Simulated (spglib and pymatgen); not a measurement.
```cif
data_Dy8Ga24Pd2
_chemical_formula_sum 'Dy8 Ga24 Pd2'
_space_group_name_H-M_alt 'Im-3m'
_space_group_IT_number 229
_space_group_name_Hall '-I 4 2 3'
_cell_length_a 8.54989
_cell_length_b 8.54989
_cell_length_c 8.54989
_cell_angle_alpha 90.000
_cell_angle_beta 90.000
_cell_angle_gamma 90.000
loop_
_atom_site_label
_atom_site_type_symbol
_atom_site_symmetry_multiplicity
_atom_site_Wyckoff_symbol
_atom_site_fract_x
_atom_site_fract_y
_atom_site_fract_z
_atom_site_occupancy
Dy1 Dy 8 c 0.25000 0.25000 0.25000 1
Ga1 Ga 12 d 0.00000 0.25000 0.50000 1
Ga2 Ga 12 e 0.00000 0.00000 0.29762 1
Pd1 Pd 2 a 0.00000 0.00000 0.00000 1
```

Problem. Do the factor-group analysis of the Γ-point phonons.

Solution. Point group m-3m, 17 atoms in the primitive cell, 51 modes. Γ = A1g + A2g + 2Eg + 2T1g + 2T2g + A2u + Eu + 7T1u + 3T2u. Acoustic: T1u. IR active: 6T1u. Raman active: A1g + 2Eg + 2T2g. Silent: A2g + 2T1g + A2u + Eu + 3T2u. (Labels as in phonopy's character tables, standard setting.)

Coordinates from mp-1188432 of the Materials Project (computed, not measured). By spglib and pymatgen, symprec 0.01 Å.
